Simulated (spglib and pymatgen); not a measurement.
Here is the system:

```cif
data_Bi8Cs8Mn4S20
_chemical_formula_sum 'Cs8 Mn4 Bi8 S20'
_space_group_name_H-M_alt 'P 1'
_space_group_IT_number 1
_cell_length_a 16.04103
_cell_length_b 4.19043
_cell_length_c 18.47209
_cell_angle_alpha 90.000
_cell_angle_beta 90.000
_cell_angle_gamma 90.000
loop_
_space_group_symop_operation_xyz
  'x, y, z'
loop_
_atom_site_label
_atom_site_type_symbol
_atom_site_fract_x
_atom_site_fract_y
_atom_site_fract_z
_atom_site_occupancy
Cs1 Cs 0.00730 0.25000 0.62360 1
Cs2 Cs 0.99270 0.75000 0.37640 1
Cs3 Cs 0.49270 0.75000 0.12360 1
Cs4 Cs 0.50730 0.25000 0.87640 1
Cs5 Cs 0.03720 0.75000 0.88320 1
Cs6 Cs 0.96280 0.25000 0.11680 1
Cs7 Cs 0.46280 0.25000 0.38320 1
Cs8 Cs 0.53720 0.75000 0.61680 1
Mn1 Mn 0.29170 0.75000 0.85440 1
Mn2 Mn 0.70830 0.25000 0.14560 1
Mn3 Mn 0.20830 0.25000 0.35440 1
Mn4 Mn 0.79170 0.75000 0.64560 1
Bi1 Bi 0.75190 0.25000 0.48350 1
Bi2 Bi 0.24810 0.75000 0.51650 1
Bi3 Bi 0.74810 0.75000 0.98350 1
Bi4 Bi 0.25190 0.25000 0.01650 1
Bi5 Bi 0.20860 0.75000 0.19780 1
Bi6 Bi 0.79140 0.25000 0.80220 1
Bi7 Bi 0.29140 0.25000 0.69780 1
Bi8 Bi 0.70860 0.75000 0.30220 1
S1 S 0.60860 0.25000 0.24360 1
S2 S 0.39140 0.75000 0.75640 1
S3 S 0.89140 0.75000 0.74360 1
S4 S 0.10860 0.25000 0.25640 1
S5 S 0.86400 0.25000 0.93880 1
S6 S 0.13600 0.75000 0.06120 1
S7 S 0.63600 0.75000 0.43880 1
S8 S 0.36400 0.25000 0.56120 1
S9 S 0.28760 0.75000 0.34380 1
S10 S 0.71240 0.25000 0.65620 1
S11 S 0.21240 0.25000 0.84380 1
S12 S 0.78760 0.75000 0.15620 1
S13 S 0.81720 0.25000 0.35140 1
S14 S 0.18280 0.75000 0.64860 1
S15 S 0.68280 0.75000 0.85140 1
S16 S 0.31720 0.25000 0.14860 1
S17 S 0.64140 0.25000 0.02930 1
S18 S 0.35860 0.75000 0.97070 1
S19 S 0.85860 0.75000 0.52930 1
S20 S 0.14140 0.25000 0.47070 1
```

Q: What is the symmetry of this crystal? Give space group, standard cell and sites.

A: Orthorhombic, point group mmm, Pearson symbol oP40; the primitive cell holds 40 atoms. Sites, in one of the equivalent choices of origin:

Space group Pnma (No. 62); a = 16.041 Å, b = 4.190 Å, c = 18.472 Å, α = 90.00°, β = 90.00°, γ = 90.00°

| atom | site | symmetry | x | y | z |
|---|---|---|---|---|---|
| Cs | 4c | .m. | 0.0073 | 0.2500 | 0.6236 |
| Cs | 4c | .m. | 0.4628 | 0.2500 | 0.3832 |
| Mn | 4c | .m. | 0.2083 | 0.2500 | 0.3544 |
| Bi | 4c | .m. | 0.2519 | 0.2500 | 0.0165 |
| Bi | 4c | .m. | 0.2086 | 0.7500 | 0.1978 |
| S | 4c | .m. | 0.1086 | 0.2500 | 0.2564 |
| S | 4c | .m. | 0.1360 | 0.7500 | 0.0612 |
| S | 4c | .m. | 0.2124 | 0.2500 | 0.8438 |
| S | 4c | .m. | 0.3172 | 0.2500 | 0.1486 |
| S | 4c | .m. | 0.1414 | 0.2500 | 0.4707 |

Coordinates from mp-556529 of the Materials Project (computed, not measured). (spglib and pymatgen; tolerance 0.01 Å.)
